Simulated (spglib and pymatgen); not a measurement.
An unreduced description of a crystal follows.

```
CELL_PARAMETERS angstrom
      5.14930     5.14930   -13.34996
      5.14930     5.14930    -4.44998
      0.00000   -10.29859     8.89997
ATOMIC_POSITIONS crystal
  Cs 0.85693 0.90478 0.61719
  Cs 0.44285 0.31886 0.61719
  O  0.48494 0.35023 0.98897
  O  0.77499 0.30562 0.56666
  O  0.11316 0.31865 0.91551
  O  0.82552 0.51623 0.24776
  O  0.85447 0.24310 0.32225
  O  0.15536 0.18639 0.24776
  O  0.15037 0.53708 0.24799
  O  0.44293 0.63078 0.56623
  O  0.14941 0.68656 0.98639
  O  0.49389 0.85390 0.25423
  O  0.47426 0.70741 0.98662
  O  0.10483 0.97578 0.56666
  O  0.14442 0.03725 0.98662
  O  0.18662 0.90499 0.31887
  O  0.80589 0.36974 0.98015
  O  0.44531 0.98054 0.91213
  O  0.19495 0.24786 0.66772
  O  0.52479 0.91802 0.66772
  O  0.81484 0.87341 0.24541
  O  0.51957 0.57800 0.32225
  O  0.85685 0.59286 0.66815
  O  0.78021 0.64564 0.91213
  O  0.48527 0.20218 0.24799
  O  0.81451 0.02146 0.98639
  Ti 0.96709 0.46832 0.10603
  Ti 0.48378 0.96941 0.79682
  Ti 0.99563 0.09830 0.12904
  Ti 0.81600 0.25423 0.43756
  Ti 0.82153 0.63620 0.80205
  Ti 0.14783 0.91786 0.43233
  Ti 0.47825 0.58744 0.43233
  Ti 0.63667 0.79874 0.10603
  Ti 0.30415 0.12534 0.10534
  Ti 0.33269 0.75532 0.12835
  Ti 0.15195 0.30578 0.80205
  Ti 0.66311 0.42490 0.12835
```

Task: Determine the space group and list the independent atoms.

Result: Tetragonal, point group 4/m, Pearson symbol tI76; the primitive cell holds 38 atoms. Sites, in one of the equivalent choices of origin:

Space group I4/m (No. 87); a = b = 10.299 Å, c = 8.900 Å, α = β = γ = 90.00°

| atom | site | symmetry | x | y | z |
|---|---|---|---|---|---|
| Cs | 4e | 4.. | 0.0000 | 0.0000 | 0.2930 |
| Ti | 8h | m.. | 0.1543 | 0.3339 | 0.0000 |
| Ti | 16i | 1 | 0.3480 | 0.1631 | 0.1652 |
| O | 8h | m.. | 0.3351 | 0.0367 | 0.0000 |
| O | 16i | 1 | 0.1594 | 0.2100 | 0.1649 |
| O | 8h | m.. | 0.3440 | 0.2930 | 0.0000 |
| O | 16i | 1 | 0.3321 | 0.0371 | 0.3326 |

Structure: Materials Project mp-867568, relaxed with DFT. By spglib and pymatgen, symprec 0.01 Å.
